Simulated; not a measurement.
Output of an unnamed-code run (abridged):

```
WARN output.stress: scf.convergence.dr2_threshold = 1e-7 eV (the SCF's general default) is looser than the 8e-10 eV advised for a printed stress (1e-10 eV for …
WARN output.stress: scf.exx.energy_threshold = 1e-6 eV is looser than the 8e-8 eV advised for a stress under a hybrid functional (1e-8 eV for each atom of the …
WARN dft: RAYON_NUM_THREADS=1 ignored (pool sized by the plan → 1); use --threads N
Pseudopotentials: kind: paw
Pseudopotential: Ca, paw, valence charge 10
Pseudopotential: Mo, paw, valence charge 14
Pseudopotential: F, paw, valence charge 7
Crystal: 8 atoms, lattice volume = 134.814 Å³
Basis set: ecut = 420 eV, 2645 PW (Γ), exchange–correlation on 80×80×80 points (8 copies of the dense FFT grid, shifted against one another)
Bands: 42, of which v1, the nominal top of the filled ones, is band 33 counted from 1 (32 counted from 0)
Symmetry: 1 space group operations
Space group: P1 (ITA 1), of the structure as read, at distance tolerance 5.1e-5 Å
Magnetic group: BNS 1.1 (UNI 1), of the structure as read, at distance tolerance 5.1e-5 Å
k-points: 14 of 27 (time reversal used)
PAW frozen core: Ca, regenerated for the run's functional, and the local potential with it
PAW frozen core: Mo, regenerated for the run's functional, and the local potential with it
PAW frozen core: F, regenerated for the run's functional, and the local potential with it
Initial density: superposition of atomic densities (chi_scale 0.1, normalization cell, long waves kept (reshape's long-wave potential 0.03 eV rms))
Starting moments: Σ|m| = 2 μB on 1 of 8 sites
Initial wavefunctions: pseudopotential atomic-orbital guess
Eigensolver: davidson
Functional: x = pbe(κ = 0.804, μ = 0.2195149727645171), c = pbe(β = 0.06672455060314922), warm-up for x = 0.75 pbe(κ = 0.804, μ = 0.2195149727645171) + 0.25 exact, c = pbe(β = 0.06672455060314922)
iter 1 solved again at ethr=4.31e-2 eV; its pass at ethr=1.00e-1 eV (dr2=2.84e1 eV) is discarded
   [... inner SCF lines left out ...]
SCF 1 converged in 24 iterations: F = -11630.301291 eV  dr2 = 5.86e-10
Functional: x = 0.75 pbe(κ = 0.804, μ = 0.2195149727645171) + 0.25 exact, c = pbe(β = 0.06672455060314922)
Exchange kernel: α = 0.2500, full range, Wigner–Seitz truncation, v(0) = 8199.5986 eV·Å³, q-mesh 3×3×3, nearest image of the exchange supercell L = 16.82 Å, …
SCF 2 converged in 9 iterations: F = -11632.647255 eV  dr2 = 3.33e-9
hybrid outer 1: dexx = +2.521e-1 eV, tail = 7.46e-2 eV
Exchange kernel: α = 0.2500, full range, Wigner–Seitz truncation, v(0) = 8199.5986 eV·Å³, q-mesh 3×3×3, nearest image of the exchange supercell L = 16.82 Å, …
SCF 3 stopped early in 5 iterations: F = -11632.921399 eV  dr2 = 7.57e-5
hybrid outer 2: dexx = +5.603e-3 eV, tail = 5.75e-4 eV, Δε = 7.93e-1 eV (about 5.50e-2 eV left of the loop's levels), ΔF = 7.76e-2 eV/Å (tail 4.57e-2)
   [... lines left out ...]
Exchange kernel: α = 0.2500, full range, Wigner–Seitz truncation, v(0) = 8199.5986 eV·Å³, q-mesh 3×3×3, nearest image of the exchange supercell L = 16.82 Å, …
SCF 5 converged in 16 iterations: F = -11632.921709 eV  dr2 = 5.28e-12
hybrid outer 4: dexx = +8.078e-6 eV, tail = 6.98e-7 eV, Δε = 1.47e-3 eV (about 1.44e-3 eV left of the loop's levels), ΔF = 1.86e-3 eV/Å (tail 2.73e-3)
Exchange kernel: α = 0.2500, full range, Wigner–Seitz truncation, v(0) = 8199.5986 eV·Å³, q-mesh 3×3×3, nearest image of the exchange supercell L = 16.82 Å, …
SCF 6 converged in 3 iterations: F = -11632.921709 eV  dr2 = 2.91e-11
hybrid outer 5: dexx = +3.054e-10 eV, tail = 2.75e-9 eV, Δε = 1.44e-5 eV (about 8.73e-5 eV left of the loop's levels), ΔF = 2.74e-5 eV/Å (tail 3.11e-4)
Stability not checked (fock_operator)
hybrid SCF converged: 5 outer / 58 inner (+24 warm-up), last move |dexx| = 3.05e-10 eV, tail = 2.75e-9 eV
Magnetization: 2.0000 μB (34.0000 up, 32.0000 down)
Absolute magnetization: 2.1003 μB (∫|ρ↑−ρ↓|, with the PAW one-centre terms)
Spin contamination: 0.0054 ħ² per cell (⟨S²⟩ above its minimum at these occupations)
Per-site moments (μB) at R_I (Å): [(0.00136245177992511, 0.877292900047347), (1.058295861373425, 0.7841059023790105), (0.035320321972404804, 0.7881190474773316), (0.020580319397099135, 0.8433230582475643), (0.02535433057342856, 0.7841059023790105), [...]
Free energy (F): -11632.921709 eV
Frozen-core exchange: fock
Harris-Foulkes:  -11632.921709 eV  (|F-HF|=0.00e0)
Internal energy: -11632.921709 eV  (E = F + TS)
E sigma→0 (E₀):  -11632.921709 eV
Fermi energy:    3.456827 eV
--- Per-component energies (eV) ---
  E_band       = -942.616416
  E_kinetic    = 1961.978627
  E_local      = -6927.152021  (includes V_loc(G=0)·N_el)
  E_nonlocal   = 637.106425
  E_hartree    = 2591.699855
  E_xc         = -614.771667
  E_vxc        = -778.878888  (∫ρ·V_xc dr)
  E_exx        = -258.352684  (= α·E_x^exact, valence–valence)
  E_paw        = -5190.757003  (= ΣΔE_a)
  E_vpaw       = -502.377272  (= ΣTr[D̂ρ^β])
  E_aug_tail   = 0.012355  (compensation charges beyond the density's cutoff)
  E_ewald      = -3831.936852
  E_core_change = -0.748744  (= ΣΔE_core)
  E_smearing   = -0.000000  (= −TS)
  E_closure    = 0.000000  (closes the sum)
  Σ components = -11632.921709   (vs F -11632.921709, Δ=-1.82e-12)
--- Forces (eV/Å), atoms counted from 1 ---
  atom   1  Ca    -0.21409728    -0.55399681     0.44947703
  atom   2  Mo     2.68494068    -0.33119447    -0.53684283
   [... lines left out ...]
--- Stress (GPa, compression-positive) ---
       -1.387467       0.225807       0.165669
        0.225806      -0.761089      -0.733352
        0.165669      -0.733352      -0.624619
  P = ⅓ Tr σ = -0.9244 GPa (-9.244 kbar)
  The stress holds the Pulay correction. Without it, at fixed plane waves, as pw.x and ABINIT print it: P = -1.1753 GPa
--- Band table (eV; the first three rows and the last of 28) ---
  k-point 0 ↑: bands = ["-64.4583", "-39.6499", "-37.3960", "-37.3460", "-37.2555", "-24.1332", "-23.7641", "-23.5312", "-23.2231", "-23.1101", "-22.8302", "-19.0653", "-18.9967", "-18.8959", "-5.8517", "-5.3852", "-4.9890", "-4.9410", "-4.8328", [...]
  k-point 1 ↑: bands = ["-64.4583", "-39.6500", "-37.3961", "-37.3459", "-37.2554", "-24.1570", "-23.8183", "-23.5842", "-23.1764", "-23.0473", "-22.7563", "-19.0924", "-19.0214", "-18.9212", "-5.6932", "-5.2020", "-4.9244", "-4.7063", "-4.6203", [...]
  k-point 2 ↑: bands = ["-64.4583", "-39.6500", "-37.3959", "-37.3460", "-37.2555", "-24.1729", "-23.8034", "-23.5782", "-23.1668", "-23.0551", "-22.7630", "-19.0896", "-19.0240", "-18.9217", "-5.6918", "-5.2132", "-4.8532", "-4.7586", "-4.7035", [...]
  k-point 13 ↓: bands = ["-62.8822", "-39.6475", "-36.0055", "-35.6956", "-34.7895", "-24.0366", "-23.7098", "-23.4257", "-23.1634", "-22.9699", "-22.6848", "-19.0575", "-19.0139", "-18.9142", "-5.7232", "-5.1182", "-4.6278", "-4.4311", "-4.1491", [...]
```

The structure:

```xyz
8
Lattice="2.8027 1.6182 4.9543 -2.8027 1.6182 4.9543 0.0000 -3.2363 4.9543" Properties=species:S:1:pos:R:3 pbc="T T T"
Ca     0.0036     0.0531     7.4021
Mo    -0.0620     0.0001     0.0056
F     -0.5607    -1.8243     6.1466
F      0.5785     1.7280     8.6920
F      1.7337     0.4224     6.0411
F     -1.7959    -0.3469     8.8393
F     -1.1583     1.3439     6.1745
F      1.2611    -1.3764     8.7190
```
Moments meant for the start (each program seeds them in its own way; μB, in the order of the atoms Ca Mo F F F F F F): 0.0 2.0 0.0 0.0 0.0 0.0 0.0 0.0.

**Question.** Reconstruct the input of this run.

**Answer.** Other spellings and defaults could give the same log, and not every line can be read from it. The input that was run (DFT, PBE0, plane waves, default PAW files made with PBE):

Input for the unnamed code:
```yaml
# CaMoF6
crystal:
  lattice:
    - [2.802720, 1.618151, 4.954317]
    - [-2.802720, 1.618151, 4.954317]
    - [0.000000, -3.236302, 4.954317]
  atoms:
    - { symbol: Ca, position_ang: [0.003599, 0.053124, 7.402082] }
    - { symbol: Mo, position_ang: [-0.062027, 0.000138, 0.005623], spin: 2.0 }
    - { symbol: F, position_ang: [-0.560712, -1.824274, 6.146633] }
    - { symbol: F, position_ang: [0.578537, 1.727998, 8.691992] }
    - { symbol: F, position_ang: [1.733679, 0.422363, 6.041126] }
    - { symbol: F, position_ang: [-1.795899, -0.346860, 8.839324] }
    - { symbol: F, position_ang: [-1.158325, 1.343949, 6.174541] }
    - { symbol: F, position_ang: [1.261146, -1.376435, 8.719013] }
basis:
  ecutwfc: 420.0
kpoints:
  mp_grid:
    grid: [3, 3, 3]
hamiltonian:
  xc: pbe0
  pseudopotentials:
    kind: paw
magnetization:
  spin_polarized: true
scf:
  occupations:
    method: fermi_dirac
    width: 0.05
output:
  forces: true
  eigenvalues: true
  stress: true
```

The starting cell comes from a database of computed structures (which also holds hypothetical and non-ambient phases and stackings), without a prior relaxation at this level. Its atoms were displaced at random from the sites of space group no. 148. With one magnetic atom in the cell only a parallel order is possible. Forces in this geometry exceed 1 eV/Å. The unnamed code's pressure includes its estimate of the finite-basis (Pulay) stress.

The unnamed code is a quantum-chemistry and plane-wave program.
